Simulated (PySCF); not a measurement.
Gas-phase reaction: 3 GeH2Cl2 → 2 GeHCl + GeCl4 + 2 H2

Computed with PySCF and rigid-rotor harmonic-oscillator thermochemistry at 1 bar. † marks an energy on the PBE0/def2-TZVP geometry and frequencies; other levels use their own. All species are closed-shell singlets. Ge: all electrons, no relativistic terms. GeHCl: computed as isolated molecules; such fragments, hydroxides, amides, oligomers or adducts are transient or little studied in the gas.

LDA/def2-TZVP† gives ΔH°(298 K) = 294 kJ.

Q: What do PBE/def2-SVP, r2SCAN/def2-TZVP†, ωB97M-V/def2-TZVP† give?

A: PBE/def2-SVP: 237 kJ; r2SCAN/def2-TZVP†: 262 kJ; ωB97M-V/def2-TZVP†: 238 kJ. For scale, ΔH°(298 K) is 294 kJ at this level, 238 kJ at ωB97M-V/def2-TZVP†, and runs from 105 to 294 kJ over the 20 levels computed.
